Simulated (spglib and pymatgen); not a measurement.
K$_{6}$CoSe$_{4}$: one structure

```cif
data_Co2K12Se8
_chemical_formula_sum 'K12 Co2 Se8'
_space_group_name_H-M_alt 'P63mc'
_space_group_IT_number 186
_space_group_name_Hall 'P 6c -2c'
_cell_length_a 10.21702
_cell_length_b 10.21702
_cell_length_c 8.01614
_cell_angle_alpha 90.000
_cell_angle_beta 90.000
_cell_angle_gamma 120.000
loop_
_atom_site_label
_atom_site_type_symbol
_atom_site_symmetry_multiplicity
_atom_site_Wyckoff_symbol
_atom_site_fract_x
_atom_site_fract_y
_atom_site_fract_z
_atom_site_occupancy
K1 K 6 c 0.29337 0.14668 0.04342 1
K2 K 6 c 0.52816 0.05632 0.36637 1
Co1 Co 2 b 0.33333 0.66667 0.25264 1
Se1 Se 2 b 0.66667 0.33333 0.06330 1
Se2 Se 6 c 0.19893 0.39786 0.15480 1
```

Task: With the formal charges K +1, Co +2, Se -2, give the electrostatic site potentials and the Ewald energy per formula unit.

Result: Ewald energy -104.00 eV per K6CoSe4 (-10034 kJ/mol). Potentials: K (6c at 0.293, 0.147, 0.043) -7.56 V, K (6c at 0.528, 0.056, 0.366) -7.52 V, Co (2b) -19.77 V, Se (2b) 15.34 V, Se (6c) 15.42 V (zero of potential: the cell average). This is the point-charge term alone, without repulsion, polarisation or covalency.

Structure: Materials Project mp-14795, relaxed with DFT. Worked out with spglib and pymatgen to 0.01 Å.
